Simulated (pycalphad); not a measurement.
# Phase fractions of Al-3.674Mg-6.137Cu (wt.%)

Computed with pycalphad from the COST 507 light-alloy database (1999), at 1 atm. The database dates from 1999; later assessments differ in places, in temperatures and in the compounds included. Amounts are mole fractions of atoms. Kinetics are ignored, which matters at the lower temperatures.

| T (°C) | LIQUID | FCC_A1 | SPHASE | TAU |
|---|---|---|---|---|
| 627 | 1.000 | - | - | - |
| 587 | 0.354 | 0.646 | - | - |
| 547 | 0.160 | 0.840 | - | - |
| 507 | 0.049 | 0.951 | - | - |
| 467 | - | 0.943 | 0.057 | - |
| 427 | - | 0.921 | 0.079 | - |
| 387 | - | 0.908 | 0.092 | - |
| 347 | - | 0.900 | 0.100 | - |
| 307 | - | 0.896 | 0.104 | - |
| 267 | - | 0.894 | 0.106 | - |
| 227 | - | 0.893 | 0.107 | - |
| 187 | - | 0.882 | 0.100 | 0.018 |
| 147 | - | 0.874 | 0.093 | 0.033 |
| 107 | - | 0.869 | 0.088 | 0.043 |

Database names, with the compositions (at.%) that they take in these runs: SPHASE: Al 50 Mg 25 Cu 25; TAU: Al 49 Mg 39 Cu 10. FCC_A1 is fcc.
